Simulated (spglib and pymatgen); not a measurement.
**K2LiYBr6 in Fm-3m**

Space group Fm-3m (No. 225); a = b = c = 11.027 Å, α = β = γ = 90.00°

```json
[
 {"atom": "K", "site": "8c", "symmetry": "-43m", "x": "0.2500", "y": "0.2500", "z": "0.2500"},
 {"atom": "Li", "site": "4b", "symmetry": "m-3m", "x": "0.5000", "y": "0.5000", "z": "0.5000"},
 {"atom": "Y", "site": "4a", "symmetry": "m-3m", "x": "0.0000", "y": "0.0000", "z": "0.0000"},
 {"atom": "Br", "site": "24e", "symmetry": "4m.m", "x": "0.0000", "y": "0.0000", "z": "0.2528"}
]
```

Question: Generate every atomic position in the conventional cell.

Answer: 40 atoms, in fractional coordinates:

| atom | x | y | z |
|---|---|---|---|
| K | 0.2500 | 0.2500 | 0.2500 |
| K | 0.2500 | 0.2500 | 0.7500 |
| K | 0.2500 | 0.7500 | 0.2500 |
| K | 0.2500 | 0.7500 | 0.7500 |
| K | 0.7500 | 0.2500 | 0.2500 |
| K | 0.7500 | 0.2500 | 0.7500 |
| K | 0.7500 | 0.7500 | 0.2500 |
| K | 0.7500 | 0.7500 | 0.7500 |
| Li | 0.0000 | 0.0000 | 0.5000 |
| Li | 0.0000 | 0.5000 | 0.0000 |
| Li | 0.5000 | 0.0000 | 0.0000 |
| Li | 0.5000 | 0.5000 | 0.5000 |
| Y | 0.0000 | 0.0000 | 0.0000 |
| Y | 0.0000 | 0.5000 | 0.5000 |
| Y | 0.5000 | 0.0000 | 0.5000 |
| Y | 0.5000 | 0.5000 | 0.0000 |
| Br | 0.0000 | 0.0000 | 0.2528 |
| Br | 0.0000 | 0.0000 | 0.7472 |
| Br | 0.0000 | 0.2472 | 0.5000 |
| Br | 0.0000 | 0.2528 | 0.0000 |
| Br | 0.0000 | 0.5000 | 0.2472 |
| Br | 0.0000 | 0.5000 | 0.7528 |
| Br | 0.0000 | 0.7472 | 0.0000 |
| Br | 0.0000 | 0.7528 | 0.5000 |
| Br | 0.2472 | 0.0000 | 0.5000 |
| Br | 0.2472 | 0.5000 | 0.0000 |
| Br | 0.2528 | 0.0000 | 0.0000 |
| Br | 0.2528 | 0.5000 | 0.5000 |
| Br | 0.5000 | 0.0000 | 0.2472 |
| Br | 0.5000 | 0.0000 | 0.7528 |
| Br | 0.5000 | 0.2472 | 0.0000 |
| Br | 0.5000 | 0.2528 | 0.5000 |
| Br | 0.5000 | 0.5000 | 0.2528 |
| Br | 0.5000 | 0.5000 | 0.7472 |
| Br | 0.5000 | 0.7472 | 0.5000 |
| Br | 0.5000 | 0.7528 | 0.0000 |
| Br | 0.7472 | 0.0000 | 0.0000 |
| Br | 0.7472 | 0.5000 | 0.5000 |
| Br | 0.7528 | 0.0000 | 0.5000 |
| Br | 0.7528 | 0.5000 | 0.0000 |

The structure is the DFT-relaxed one (GGA, GGA+U or r2SCAN) of Materials Project entry mp-1110898. Worked out with spglib and pymatgen to 0.01 Å.
